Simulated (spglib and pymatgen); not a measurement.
Simulated powder pattern, Fe Kα, λ = 1.93735 Å (kinematic, ideal powder, no thermal factors, no anomalous dispersion; the 14 strongest lines at most, above 1 %, up to 2θ = 90°):

| 2θ (°) | I/Imax (%) |
|---|---|
| 21.73 | 13 |
| 31.48 | 34 |
| 38.58 | 100 |
| 44.30 | 16 |
| 55.35 | 15 |
| 56.05 | 24 |
| 60.83 | 6.1 |
| 65.72 | 4.6 |
| 70.12 | 18 |
| 74.09 | 22 |
| 77.69 | 14 |
| 82.71 | 5.1 |

Question: Pick the candidate that matches the pattern.
A) V6Si5, Ibam (No. 72), a = 7.4475 Å, b = 15.8334 Å, c = 4.8021 Å, α = β = γ = 90.00°
B) BaSi2, P6/mmm (No. 191), a = b = 4.1229 Å, c = 5.1389 Å, α = β = 90.00°, γ = 120.00°
C) BaSi, C2/m (No. 12), a = 12.1426 Å, b = 5.0290 Å, c = 4.1983 Å, α = γ = 90.00°, β = 90.93°
D) FeSi2, Cmce (No. 64), a = 9.8143 Å, b = 7.6976 Å, c = 7.7500 Å, α = β = γ = 90.00°

Answer: B, BaSi2, P6/mmm (No. 191), a = b = 4.1229 Å, c = 5.1389 Å, α = β = 90.00°, γ = 120.00°

Other candidates: BaSi, DFT-relaxed, Materials Project mp-1067235; FeSi2, DFT-relaxed, Materials Project mp-1714; V6Si5, DFT-relaxed, Materials Project mp-976.

The structure is the DFT-relaxed one (GGA, GGA+U or r2SCAN) of Materials Project entry mp-7701. (spglib and pymatgen; tolerance 0.01 Å.)
